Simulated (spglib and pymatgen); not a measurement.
PrSiP₃: one structure

```
CELL_PARAMETERS angstrom
      5.89937     0.00000     0.00000
      0.00000    25.49814     0.00000
      0.00000     0.00000     5.73183
ATOMIC_POSITIONS crystal
  Pr 0.52620 0.40970 0.75680
  Pr 0.47380 0.59030 0.25680
  Pr 0.97380 0.90970 0.25680
  Pr 0.02620 0.09030 0.75680
  Pr 0.02450 0.40150 0.25590
  Pr 0.97550 0.59850 0.75590
  Pr 0.47550 0.90150 0.75590
  Pr 0.52450 0.09850 0.25590
  Si 0.44380 0.29380 0.33690
  Si 0.55620 0.70620 0.83690
  Si 0.05620 0.79380 0.83690
  Si 0.94380 0.20620 0.33690
  Si 0.11630 0.29070 0.83450
  Si 0.88370 0.70930 0.33450
  Si 0.38370 0.79070 0.33450
  Si 0.61630 0.20930 0.83450
  P  0.81720 0.49760 0.45750
  P  0.18280 0.50240 0.95750
  P  0.68280 0.99760 0.95750
  P  0.31720 0.00240 0.45750
  P  0.18470 0.50220 0.56060
  P  0.81530 0.49780 0.06060
  P  0.31530 0.00220 0.06060
  P  0.68470 0.99780 0.56060
  P  0.01910 0.37160 0.75360
  P  0.98090 0.62840 0.25360
  P  0.48090 0.87160 0.25360
  P  0.51910 0.12840 0.75360
  P  0.52830 0.37530 0.25410
  P  0.47170 0.62470 0.75410
  P  0.97170 0.87530 0.75410
  P  0.02830 0.12470 0.25410
  P  0.08580 0.28370 0.22400
  P  0.91420 0.71630 0.72400
  P  0.41420 0.78370 0.72400
  P  0.58580 0.21630 0.22400
  P  0.47780 0.28820 0.72600
  P  0.52220 0.71180 0.22600
  P  0.02220 0.78820 0.22600
  P  0.97780 0.21180 0.72600
```

**Question.** Find the space group, the conventional cell and the occupied Wyckoff positions.

**Answer.** Orthorhombic, point group mm2, Pearson symbol oP40; the primitive cell holds 40 atoms. Sites, in one of the equivalent choices of origin:

Space group Pna2₁ (No. 33); a = 5.8994 Å, b = 25.4981 Å, c = 5.7318 Å, α = β = γ = 90.00°

| atom | site | symmetry | x | y | z |
|---|---|---|---|---|---|
| Pr | 4a | 1 | 0.0262 | 0.0903 | 0.7568 |
| Pr | 4a | 1 | 0.0245 | 0.4015 | 0.2559 |
| Si | 4a | 1 | 0.4438 | 0.2938 | 0.3369 |
| Si | 4a | 1 | 0.1163 | 0.2907 | 0.8345 |
| P | 4a | 1 | 0.3172 | 0.0024 | 0.4575 |
| P | 4a | 1 | 0.3153 | 0.0022 | 0.0606 |
| P | 4a | 1 | 0.0191 | 0.3716 | 0.7536 |
| P | 4a | 1 | 0.0283 | 0.1247 | 0.2541 |
| P | 4a | 1 | 0.0858 | 0.2837 | 0.2240 |
| P | 4a | 1 | 0.0222 | 0.7882 | 0.2260 |

Structure: Materials Project mp-1200190, relaxed with DFT. Analysis: spglib and pymatgen, 0.01 Å.
